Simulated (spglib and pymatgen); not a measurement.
Given:

```
CELL_PARAMETERS angstrom
      4.44387     0.00000     0.00000
      0.00000     4.44387     0.00000
      0.00000     0.00000    10.10645
ATOMIC_POSITIONS crystal
  La 0.00000 0.50000 0.25358
  La 0.50000 0.00000 0.74642
  Ge 0.50000 0.50000 0.50000
  Ge 0.00000 0.00000 0.50000
  Ge 0.00000 0.50000 0.86862
  Ge 0.50000 0.00000 0.13138
  Pt 0.50000 0.50000 0.00000
  Pt 0.00000 0.00000 0.00000
  Pt 0.00000 0.50000 0.62227
  Pt 0.50000 0.00000 0.37773
```

Question: Find the space group, the conventional cell and the occupied Wyckoff positions.

Answer: Tetragonal, point group 4/mmm, Pearson symbol tP10; the primitive cell holds 10 atoms. Sites, in one of the equivalent choices of origin:

Space group P4/nmm, origin choice 1 (No. 129); a = 4.444 Å, b = 4.444 Å, c = 10.106 Å, α = 90.00°, β = 90.00°, γ = 90.00°

```json
[
 {"atom": "La", "site": "2c", "symmetry": "4mm", "x": "0.0000", "y": "0.5000", "z": "0.2536"},
 {"atom": "Ge", "site": "2b", "symmetry": "-4m2", "x": "0.5000", "y": "0.5000", "z": "0.5000"},
 {"atom": "Ge", "site": "2c", "symmetry": "4mm", "x": "0.5000", "y": "0.0000", "z": "0.1314"},
 {"atom": "Pt", "site": "2a", "symmetry": "-4m2", "x": "0.0000", "y": "0.0000", "z": "0.0000"},
 {"atom": "Pt", "site": "2c", "symmetry": "4mm", "x": "0.5000", "y": "0.0000", "z": "0.3777"}
]
```

The structure is the DFT-relaxed one (GGA, GGA+U or r2SCAN) of Materials Project entry mp-1080546. By spglib and pymatgen, symprec 0.01 Å.
